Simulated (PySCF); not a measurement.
Gas-phase reaction: 2 SbBr3 = 2 Sb + 3 Br2

Method: PySCF energies (xtb for GFN2) plus ideal-gas RRHO corrections (1 bar). † marks an energy on the PBE0/def2-TZVP geometry and frequencies; other levels use their own. CCSD(T) freezes the core. Open shells (unrestricted): Sb (multiplicity 4); the rest are closed-shell singlets. GFN2 has no spin-polarisation term. Sb: scalar-relativistic def2 core potential, no spin-orbit coupling. Br: all electrons, no relativistic terms. CCSD(T) isn't extrapolated to the basis-set limit; its ΔH°(298 K) is 852.1 kJ in def2-SVP and 946.5 kJ in def2-TZVPP. The harmonic model lacks anharmonicity and excited electronic states, which grow with temperature; levels with a mode under 35 cm⁻¹ are left out. Soft modes under 120 cm⁻¹ make the harmonic entropy rough for SbBr3.

ΔH° and ΔS° at 298 K: BLYP/def2-TZVP† 992 kJ, 346 J/K; CCSD(T)/def2-SVP† 852 kJ, 346 J/K; CCSD(T)/def2-TZVPP† 946 kJ, 346 J/K; GFN2-xTB 1090 kJ, 336 J/K.

Problem. With the heat capacities included, give log10 K (1 bar) at 1000, 1400, 1600, 1800, 2500 K from BLYP/def2-TZVP†, CCSD(T)/def2-SVP†, CCSD(T)/def2-TZVPP†, GFN2-xTB.

Solution. 
```tsv
T (K)	BLYP/def2-TZVP†	CCSD(T)/def2-SVP†	CCSD(T)/def2-TZVPP†	GFN2-xTB
1000	-34.1	-26.7	-31.7	-39.7
1400	-19.4	-14.2	-17.7	-23.6
1600	-14.9	-10.3	-13.4	-18.6
1800	-11.3	-7.3	-10.0	-14.7
2500	-3.4	-0.5	-2.5	-6.0
```
